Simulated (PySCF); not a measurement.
Gas-phase reaction: 3 InCH₃ + C₂H₆ → 3 InH + CH₃C(CH₃)₂CH₃

Energies from PySCF (xtb for GFN2), thermal terms from the rigid-rotor harmonic-oscillator model, ideal gas at 1 bar. † marks an energy on the PBE0/def2-TZVP geometry and frequencies; other levels use their own. MP2 and CCSD(T) freeze the core. All species are closed-shell singlets. In: scalar-relativistic def2 core potential, no spin-orbit coupling. InCH₃, InH: computed as isolated molecules; such fragments, hydroxides, amides, oligomers or adducts are transient or little studied in the gas. MP2 isn't extrapolated to the basis-set limit. CCSD(T) isn't extrapolated to the basis-set limit.

```csv
level,"ΔH°(298 K), kJ"
BLYP/def2-TZVP†,(withheld)
CCSD(T)/def2-SVP†,7
GFN2-xTB,-185
HF/def2-TZVP†,(withheld)
MP2/def2-TZVPP†,71
PBE/def2-SVP,(withheld)
PBE/def2-TZVP†,69
```

Problem. Complete the blanks.

Solution. 
- BLYP/def2-TZVP†, ΔH°(298 K), kJ: 82
- HF/def2-TZVP†, ΔH°(298 K), kJ: 31
- PBE/def2-SVP, ΔH°(298 K), kJ: 36
